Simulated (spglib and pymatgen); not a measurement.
Total pair distribution g(r) of the ideal crystal, all pairs weighted alike, broadened by a Gaussian of σ = 0.08 Å:

```tsv
r (Å)	g(r)
2.2	0.00
2.3	0.02
2.4	0.41
2.5	1.82
2.6	1.99
2.7	0.91
2.8	0.75
2.9	1.13
3.0	2.95
3.1	4.02
3.2	3.57
3.3	1.19
3.4	0.13
3.5	0.24
3.6	0.58
3.7	0.77
3.8	0.86
3.9	0.43
4.0	0.06
4.1	0.06
4.2	0.54
4.3	1.63
4.4	2.05
4.5	0.97
4.6	0.14
4.7	0.07
4.8	0.41
4.9	0.78
5.0	0.90
5.1	1.08
5.2	0.99
5.3	1.35
5.4	2.14
5.5	2.14
5.6	2.03
5.7	1.56
5.8	0.64
5.9	0.14
6.0	0.28
```

### Question
Pick the candidate that matches the pair distribution.
A. Tb(FeGe)2, I4/mmm (No. 139), a = b = 3.9249 Å, c = 10.8678 Å, α = β = γ = 90.00°
B. TbGePt, Pnma (No. 62), a = 7.0495 Å, b = 4.3694 Å, c = 7.5753 Å, α = β = γ = 90.00°
C. Tb(NiGe)2, I4/mmm (No. 139), a = b = 4.0463 Å, c = 9.7019 Å, α = β = γ = 90.00°
D. Tb(SiPt)2, I4/mmm (No. 139), a = b = 4.1633 Å, c = 9.8697 Å, α = β = γ = 90.00°

### Answer
B, TbGePt, Pnma (No. 62), a = 7.0495 Å, b = 4.3694 Å, c = 7.5753 Å, α = β = γ = 90.00°

Other candidates: Tb(SiPt)2, DFT-relaxed, Materials Project mp-569737; Tb(FeGe)2, DFT-relaxed, Materials Project mp-20264; Tb(NiGe)2, DFT-relaxed, Materials Project mp-3329.

Structure: Materials Project mp-22324, relaxed with DFT. Analysis: spglib and pymatgen, 0.01 Å.
